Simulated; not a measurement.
# Bands, cutoff and cost in G0W0 for GaN (honeycomb monolayer)

Aim: see how the G0W0 gap of GaN (honeycomb monolayer) on LDA moves with empty bands and screening cutoff, and what each rung costs.

Method: G0W0 on LDA, plane waves, PAW; PAW set soft_1.

### Step 1. The starting structure

The cell holds 2 atoms: 1 Ga and 1 N. Cell: a = 3.154 Å, b = 3.154 Å, c = 23.200 Å, α = 90.0°, β = 90.0°, γ = 120.0°. Vacuum lies along c.

As a file:

```
Ga N
1.0
     3.15409    0.00000    0.00000
    -1.57705    2.73152    0.00000
     0.00000    0.00000   23.20000
Ga N
1 1
Direct
  0.33333 0.66667 0.50000
  0.66667 0.33333 0.50000
```

The structure was relaxed with LDA. The runs that relaxed it are not among those shown. The Coulomb interaction is cut off across the vacuum.

### Step 2. 119 empty bands, screening to 41 eV

Now the one-shot GW correction: screening in the RPA, then the self-energy of the levels asked for. This step takes PAW set soft_1 files.

The input, input.yaml:

```yaml
crystal:
  lattice:
    - [3.1540918208, 0.0, 0.0]
    - [-1.5770459104, 2.7315236427, 0.0]
    - [0.0, 0.0, 23.2]
  atoms:
    - { symbol: Ga, position: [0.3333333333, 0.6666666667, 0.5] }
    - { symbol: "N", position: [0.6666666667, 0.3333333333, 0.5] }
  periodic: [true, true, false]
kpoints:
  mp_grid: { grid: [6, 6, 1] }
hamiltonian:
  xc: lda
  pseudopotentials: { kind: paw, paw: { folder: soft_1 }, xc_functional: pbe }
scf:
  occupations: { method: fixed }
gw:
  n_empty_bands: 119
  ecut_chi: 41
  qp_bands: [v2, c2]
  qp_kpoints: band_edges
  screening: { model: contour_deformation }
```

The run is started by

```bash
> dft run input.yaml --threads 4 --pin off --max-ram 17510MiB --backend cpu --events-out ev --progress --plain --runs-dir out
```

Numbers of over 12 decimals in the logs are rounded to 6 here.

Log:

```text
Engine: dft, x86_64-unknown-linux-gnu
Pseudopotentials: kind: paw
Pseudopotential: Ga, paw, valence charge 13, recommended cutoff 420 eV (normal), soft_1/Ga.paw
Pseudopotential: N, paw, valence charge 5, recommended cutoff 420 eV (normal), soft_1/N.paw
Functional definition: SPW92
  exchange = slater_x
  correlation = pw_c
Crystal: 2 atoms, lattice volume = 199.879 Å³
Basis set: ecut = 420 eV, 3845 PW (Γ)
Bands: 13, of which v1, the nominal top of the filled ones, is band 9 counted from 1 (8 counted from 0)
Symmetry: 12 space group operations
Space group: P-6m2 (ITA 187), of the structure as read, at distance tolerance 5.8e-5 Å
k-points: 7 of 36 (time reversal used)
Non-local potential: Ga, projectors of the file, l = 0: 2, l = 1: 2, l = 2: 3, l = 3: 1
Non-local potential: N, projectors of the file, l = 0: 2, l = 1: 2, l = 2: 1
PAW form: soft (Blöchl's): semilocal exchange-correlation on the pseudo side does not see the compensation charge
PAW frozen core: Ga, regenerated for the run's functional, and the local potential with it (the file was generated under x = pbe(κ = 0.804, μ = 0.219515), c = pbe(β = 0.066725))
PAW frozen core: N, regenerated for the run's functional, and the local potential with it (the file was generated under x = pbe(κ = 0.804, μ = 0.219515), c = pbe(β = 0.066725))
PAW one-centre angular grid: Ga, 590 points (default); XC on 64 Gauss nodes
PAW one-centre angular grid: N, 110 points (default); XC on 64 Gauss nodes
Initial density: superposition of atomic densities (neutral atoms: chi_scale 0, normalization atom)
Initial wavefunctions: pseudopotential atomic-orbital guess
Functional: x = slater, c = lda
SCF iter   1: F=—  HF=-4083.854864 eV  |F-HF|=—  |Δ(HF+E_count)|=         —  Δρ=6.09e-2  dr2=9.56e0  ethr=3.10e-3  ⟨swp⟩=6.0  Hψ=534  notcnv=0  defer=14
preconditioner: auto → none  [insulator: Δε(μ)=4.630 eV  Ē_g=17.257 eV  n_scr=12 (ndim 8)  ℏωp=11.1 eV  f_vac=0.784  ε∞_Penn≈1.4]
SCF iter   2: F=—  HF=-4082.067246 eV  |F-HF|=—  |Δ(HF+E_count)|=    1.79e0  Δρ=4.63e-2  dr2=3.66e0  ethr=3.10e-3  ⟨swp⟩=4.3  Hψ=293  notcnv=0  defer=13
SCF iter   3: F=—  HF=-4081.121369 eV  |F-HF|=—  |Δ(HF+E_count)|=   9.46e-1  Δρ=9.20e-3  dr2=1.03e-1  ethr=3.10e-3  ⟨swp⟩=3.0  Hψ=254  notcnv=0  defer=13
SCF iter   4: F=—  HF=-4081.109168 eV  |F-HF|=—  |Δ(HF+E_count)|=   1.22e-2  Δρ=3.80e-3  dr2=2.44e-2  ethr=5.74e-4  ⟨swp⟩=3.1  Hψ=202  notcnv=0  defer=14
SCF iter   5: F=—  HF=-4081.096552 eV  |F-HF|=—  |Δ(HF+E_count)|=   1.26e-2  Δρ=1.22e-3  dr2=4.24e-3  ethr=1.36e-4  ⟨swp⟩=2.9  Hψ=201  notcnv=0  defer=14
SCF iter   6: F=—  HF=-4081.095155 eV  |F-HF|=—  |Δ(HF+E_count)|=   1.40e-3  Δρ=4.63e-4  dr2=3.85e-4  ethr=2.36e-5  ⟨swp⟩=2.3  Hψ=141  notcnv=0  defer=14
SCF iter   7: F=—  HF=-4081.095063 eV  |F-HF|=—  |Δ(HF+E_count)|=   9.17e-5  Δρ=5.82e-5  dr2=7.37e-6  ethr=2.14e-6  ⟨swp⟩=2.3  Hψ=180  notcnv=0  defer=14
SCF iter   8: F=—  HF=-4081.095061 eV  |F-HF|=—  |Δ(HF+E_count)|=   2.58e-6  Δρ=8.95e-6  dr2=1.87e-7  ethr=4.10e-8  ⟨swp⟩=3.0  Hψ=179  notcnv=0  defer=14
SCF iter   9: F=-4081.095061 eV  HF=-4081.095061 eV  |F-HF|=2.75e-10  |Δ(HF+E_count)|=   3.91e-8  Δρ=5.60e-7  dr2=1.23e-9  ethr=5.56e-10  ⟨swp⟩=9.4  Hψ=534  notcnv=0
SCF 1 converged in 9 iterations: F = -4081.095061 eV  dr2 = 1.23e-9
  greatest PAW one-centre occupation: 0.996 electrons in one spin orbital (limit 2), on the Ga atom at site 0 (counted from 0), in its partial waves of l = 2
NSCF: frozen V_eff on 7 k-points
G₀W₀ screening: q 1/7
[... further progress lines ...]
SCF converged after 9 iterations
Free energy (F): -4081.095061 eV
Harris-Foulkes:  -4081.095061 eV  (|F-HF|=2.75e-10)
Internal energy: -4081.095061 eV  (E = F + TS)
E sigma→0 (E₀):  -4081.095061 eV
Fermi energy:    -5.623352 eV
--- Per-component energies (eV) ---
  E_band       = -276.057499
  E_kinetic    = 239.721291
  E_local      = -19414.143503  (includes V_loc(G=0)·N_el)
  E_nonlocal   = -52.918413
  E_hartree    = 9758.481432
  E_xc         = -120.531514
  E_vxc        = -129.640613  (∫ρ·V_xc dr)
  E_paw        = -2037.210352  (= ΣΔE_a)
  E_vpaw       = -436.043356  (= ΣTr[D̂ρ^β])
  E_aug_tail   = 0.000572  (compensation charges beyond the density's cutoff)
  E_ewald      = 7543.696901
  E_core_change = 1.808525  (= ΣΔE_core)
  E_smearing   = -0.000000  (= −TS)
  E_closure    = -0.000000  (closes the sum)
  Σ components = -4081.095061   (vs F -4081.095061, Δ=0.00e0)
--- Band table (eV; the first three rows and the last of 7) ---
  k-point 0: bands = [... 5 lower, -18.0390, -8.4134, -5.8359, -5.8359, -3.1673, -0.6024 (-0.6047°), -0.0933, 0.5839]
  k-point 1: bands = [... 5 lower, -17.8867, -7.9554, -7.7176, -6.3893, -1.9934, -0.2917 (-0.2923°), 0.5797, 1.0337]
  k-point 2: bands = [... 5 lower, -17.3335, -10.4774, -7.3464, -6.8059, -0.5970, -0.2609, 1.8216, 2.3452]
  k-point 6: bands = [... 5 lower, -16.3410, -11.3345, -10.1284, -5.6234, -0.5293, 2.0612, 3.2705, 3.8525]
  ° read free of the cell's end (the report's vacuum.weakly_bound_levels)
--- G₀W₀: contour deformation, 6 samples at zero and on the imaginary axis and 2 off it, 36 q-points, 119 empty bands' worth ---
  eigenvalues of the whole cell's RPA ε∞ on this k-mesh (on a slab, of 1 + 4πα/V) = 1.1008, 1.7749, 1.7749; static W/v taken at q = 0 is 0.718230
  bands read: the sum over 128 bands ends inside a degenerate multiplet in 1 slot, whose members it reads at an even weight; the widest, k=0: bands 128 to 129 (counted from 1) at 1/2 each
  gw.qp_kpoints: band_edges: 7 of 7 stored k-points solved, in 1 pass; an edge of the gap read off the rows below is read off those points alone
  `?` marks the rows in doubt; gw_qp.tsv's column doubts and the gw_qp event give each row's grounds
    ik  band        ε_KS         Σx   Σc(E_QP)       V_xc       Z   E_QP_lin       E_QP  E_QP is
     0     8     -5.8359   -25.0611     3.1280   -21.3404  0.7658    -6.4366    -6.4285  root
     0     9     -5.8359   -25.0611     3.1280   -21.3404  0.7658    -6.4366    -6.4285  root
     0    10     -3.1673    -8.3713    -2.8373   -12.5121  0.8150    -1.8208    -1.8638  root
     0    11     -0.6024    -2.6124    -1.5218    -4.9246  0.8658     0.2013     0.1880  root
     1     8     -7.7176   -23.9139     3.2782   -19.8722  0.7497    -8.4986    -8.4811  root
     1     9     -6.3893   -24.3042     3.2252   -20.4774  0.7611    -6.9997    -6.9909  root
     1    10     -1.9934    -7.7358    -2.6747   -11.7214  0.8117    -0.6359    -0.6826  root
     1    11     -0.2917    -3.6855    -1.8983    -6.6153  0.8404     0.7643     0.7397  root
     2     8     -7.3464   -23.0554     3.4279   -19.0371  0.7512    -7.9460    -7.9367  root
     2     9     -6.8059   -19.2233     3.1643   -15.2430  0.7422    -7.6424    -7.6220  root
     2    10     -0.5970    -7.6946    -3.2108   -12.4016  0.8017     0.9738     0.8992  root
     2    11     -0.2609    -6.1598    -2.9264   -10.5697  0.7970     1.2935     1.2226  root
     3     8     -7.7751   -22.4630     3.5203   -18.3715  0.7465    -8.3552    -8.3463  root
     3     9     -5.9942   -20.6055     3.1557   -16.7436  0.7474    -6.7138    -6.7003  root
     3    10     -0.8675    -5.4795    -3.1393   -10.0324  0.8062     0.6064     0.5461  root
     3    11     -0.1249    -9.3451    -3.6170   -14.6684  0.7949     1.6864     1.5813  root ?
     4     8     -7.6076   -22.7415     3.3897   -18.7166  0.7487    -8.2541    -8.2427  root
     4     9     -7.1417   -18.8207     3.2139   -14.7567  0.7384    -8.0155    -7.9919  root
     4    10     -0.6619    -6.6520    -2.8675   -10.8587  0.8065     0.7333     0.6772  root
     4    11     -0.0971    -5.7604    -2.7069    -9.8920  0.8017     1.3909     1.3276  root
     5     8     -8.7655   -21.6479     3.6286   -17.3748  0.7332    -9.4240    -9.4098  root
     5     9     -6.0503   -20.3959     3.1217   -16.5547  0.7476    -6.7838    -6.7697  root
     5    10     -0.5488    -5.8415    -3.1898   -10.5164  0.7991     1.0074     0.9363  root
     5    11      0.8522    -8.4195    -3.6271   -13.7113  0.7777     2.6392     2.5169  root ?
     6     8    -10.1284   -20.3842     3.9712   -15.7350  0.7034   -10.8254   -10.8064  root
     6     9     -5.6234   -21.2539     3.1406   -17.4626  0.7491    -6.2848    -6.2739  root
     6    10     -0.5293    -5.4312    -3.4120   -10.3517  0.7981     1.0538     0.9792  root
     6    11      2.0612    -9.4631    -4.3087   -15.6563  0.7377     4.1412     3.9457  root ?
```

It took 5.6 s on 4 threads of Intel Xeon 6975P-C (Granite Rapids), shared host; peak memory 0.86 GiB.

In the SCF lines HF is the Harris–Foulkes energy and dr2 the Hartree energy of the density residual, in eV; the loop may stop once dr2 is under the threshold and the program's other checks hold. Hψ counts applications of the Hamiltonian.

This step gave:

```yaml
bands_summed: 128
plane_waves_in_the_screening_matrix: 127
q_points_in_the_mesh: 36
g0w0_gap_on_the_mesh: 4.410 eV
k_of_the_valence_top: 0.3333, 0.3333, 0
k_of_the_conduction_bottom: 0, 0, 0
starting_gap_on_the_mesh: 2.456 eV
z_at_the_valence_top: 0.7491
z_at_the_conduction_bottom: 0.8150
least_direct_g0w0_gap_on_the_computed_points: 4.565 eV
```

The gap on the mesh goes from 2.46 eV to 4.41 eV, a correction of +1.95 eV. Between the two edge states, bare exchange in place of the xc potential would open the gap by 7.93 eV, and correlation takes back 5.98 eV.

### Step 3. 294 empty bands, screening to 75 eV

Another rung: the empty bands reach about as high as the screening cutoff, so the two stay in balance.

input.yaml: that of step 2 with these lines changed.

```diff
@@ -16,5 +16,6 @@
   occupations: { method: fixed }
+  convergence: { dr2_threshold: 1.0e-10 }
 gw:
-  n_empty_bands: 119
-  ecut_chi: 41
+  n_empty_bands: 294
+  ecut_chi: 75.0
   qp_bands: [v2, c2]
```

Log:

```text
[...]
Crystal: 2 atoms, lattice volume = 199.879 Å³
Basis set: ecut = 420 eV, 3845 PW (Γ)
Bands: 13, of which v1, the nominal top of the filled ones, is band 9 counted from 1 (8 counted from 0)
[... 1 set-up line left out ...]
[...]
k-points: 7 of 36 (time reversal used)
[...]
SCF iter   1: F=—  HF=-4083.854864 eV  |F-HF|=—  |Δ(HF+E_count)|=         —  Δρ=6.09e-2  dr2=9.56e0  ethr=3.10e-3  ⟨swp⟩=6.0  Hψ=534  notcnv=0  defer=14
[...]
SCF iter  10: F=-4081.095061 eV  HF=-4081.095061 eV  |F-HF|=2.68e-11  |Δ(HF+E_count)|=  2.59e-10  Δρ=8.59e-8  dr2=1.37e-11  ethr=1.00e-12  ⟨swp⟩=9.0  Hψ=553  notcnv=0
SCF 1 converged in 10 iterations: F = -4081.095061 eV  dr2 = 1.37e-11
[...]
NSCF: frozen V_eff on 7 k-points
G₀W₀ screening: q 1/7
[... further progress lines ...]
SCF converged after 10 iterations
Free energy (F): -4081.095061 eV
[...]
Internal energy: -4081.095061 eV  (E = F + TS)
E sigma→0 (E₀):  -4081.095061 eV
Fermi energy:    -5.623486 eV
[...]
--- Band table (eV; the first three rows and the last of 7) ---
  k-point 0: bands = [... 5 lower, -18.0391, -8.4136, -5.8361, -5.8361, -3.1674, -0.6025 (-0.6048°), -0.0933, 0.5839]
  k-point 1: bands = [... 5 lower, -17.8868, -7.9556, -7.7177, -6.3895, -1.9936, -0.2918 (-0.2924°), 0.5797, 1.0337]
  k-point 2: bands = [... 5 lower, -17.3337, -10.4775, -7.3465, -6.8060, -0.5971, -0.2610, 1.8215, 2.3451]
  k-point 6: bands = [... 5 lower, -16.3411, -11.3346, -10.1285, -5.6235, -0.5294, 2.0611, 3.2704, 3.8524]
  ° read free of the cell's end (the report's vacuum.weakly_bound_levels)
[...]
0     8     -5.8361   -25.0611     2.9049   -21.3404  0.7603    -6.6673    -6.6518  root
     0     9     -5.8361   -25.0611     2.9049   -21.3404  0.7603    -6.6673    -6.6518  root
     0    10     -3.1674    -8.3713    -2.8773   -12.5121  0.8112    -1.8662    -1.9039  root
     0    11     -0.6025    -2.6125    -1.5911    -4.9248  0.8650     0.1292     0.1187  root
     1     8     -7.7177   -23.9139     3.1056   -19.8722  0.7459    -8.6795    -8.6538  root
     1     9     -6.3895   -24.3042     2.9907   -20.4774  0.7565    -7.2428    -7.2256  root
     1    10     -1.9936    -7.7358    -2.7522   -11.7214  0.8091    -0.7215    -0.7601  root
     1    11     -0.2918    -3.6856    -1.9985    -6.6155  0.8393     0.6574     0.6395  root
[...]
5    11      0.8521    -8.4196    -3.7889   -13.7114  0.7757     2.4446     2.3550  root
     6     8    -10.1285   -20.3842     3.7382   -15.7350  0.7051   -11.0752   -11.0396  root
     6     9     -5.6235   -21.2539     2.9528   -17.4626  0.7419    -6.4803    -6.4620  root
     6    10     -0.5294    -5.4312    -3.6115   -10.3517  0.7973     0.8302     0.7796  root
     6    11      2.0611    -9.4631    -4.5246   -15.6564  0.7348     3.8678     3.7297  root ?
```

Elapsed: 22 s, on 4 threads; peak memory 1.9 GiB; 81 s of CPU time.

Numbers from this step:

```yaml
bands_summed: 303
plane_waves_in_the_screening_matrix: 297
q_points_in_the_mesh: 36
g0w0_gap_on_the_mesh: 4.558 eV
k_of_the_valence_top: 0.3333, 0.3333, 0
k_of_the_conduction_bottom: 0, 0, 0
starting_gap_on_the_mesh: 2.456 eV
z_at_the_valence_top: 0.7419
z_at_the_conduction_bottom: 0.8112
least_direct_g0w0_gap_on_the_computed_points: 4.748 eV
```

Against the run with 6×6×1 mesh, 119 empty bands, screening to 41 eV, PAW set soft_1 files, the gap moves by +0.15 eV.

### Step 4. Side by side

Times are wall times on 4 threads of Intel Xeon 6975P-C (Granite Rapids), shared host, good to a factor of about two.

```
 mesh           files            frequency  bands summed  cutoff (eV)  start (eV)  G0W0 (eV)   time  host memory (GiB)
6×6×1  PAW set soft_1  contour deformation           128           41       2.456      4.410  5.6 s               0.86
6×6×1  PAW set soft_1  contour deformation           303           75       2.456      4.558   22 s                1.9
```

The parts of the quasiparticle energy at the two band edges (eV; QP = start + Σx + Σc − Vxc):

```
      run               edge  start      Σx     Σc     Vxc     Z     QP
128 bands        valence top  -5.62  -21.25   3.14  -17.46  0.75  -6.27
128 bands  conduction bottom  -3.17   -8.37  -2.84  -12.51  0.81  -1.86
303 bands        valence top  -5.62  -21.25   2.95  -17.46  0.74  -6.46
303 bands  conduction bottom  -3.17   -8.37  -2.88  -12.51  0.81  -1.90
```

### Step 5. Outcome

```
128 bands, 41 eV                    : 4.410 eV
303 bands, 75 eV                    : 4.558 eV
estimated limit in bands and cutoff : 4.67 eV
mesh and start                      : 6×6×1, LDA
```

In words: A line in one over the bands through the two rungs gives 4.67 eV, +0.11 eV from the top rung; with two points alone it is an unchecked estimate. The rungs stand 0.26 eV (128 bands) and 0.11 eV (303 bands) from it. From 128 to 303 bands the gap moves by +0.15 eV while the time grows 3.9-fold. Σc changes by −0.19 eV at the valence top and −0.04 eV at the conduction bottom, so the valence edge carries most of the change. The mesh in the plane is coarse for a sheet; gap and any exciton binding can still move on denser ones. The many-body steps are scalar-relativistic: spin-orbit coupling is not in them.

[Paths, hosts, dates, memory and timing lines, banners, echoed tables and standing remarks are left out of the program output.]

[Logs are printed without paths, hosts, clocks, repeated set-up lines and the standing remarks that a program may print on its own settings, such as how far it seeks lower states.]

[Runs of the session that timed out or met a known fault of the program may be left out.]

[Cells called generated may have been cut or substituted from an entry of the Crystallography Open Database or the Materials Project.]

[Hosts, paths, dates, database ids (printed as entryN), source tags and the programs' standing remarks are cut or masked in the printed files.]
